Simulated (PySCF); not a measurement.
Gas-phase reaction: BH3 ⇌ BH + 2 H

Energies from PySCF, thermal terms from the rigid-rotor harmonic-oscillator model, ideal gas at 1 bar. The comparison is the NASA 1993 polynomial table, which mixes measured and estimated data. † marks an energy on the PBE0/def2-TZVP geometry and frequencies; other levels use their own. CCSD(T) freezes the core. Open shells (unrestricted): H (multiplicity 2); the rest are closed-shell singlets. CCSD(T) isn't extrapolated to the basis-set limit. The table's entry may be an old estimate for BH3, BH (not checked at source).

CCSD(T)/def2-SVP† gives ΔH°(298 K) = 749.1 kJ.

Problem. What does PBE/def2-SVP give, and where does the table lie?

Solution. PBE/def2-SVP: 782.0 kJ. Table: 772.0 kJ.
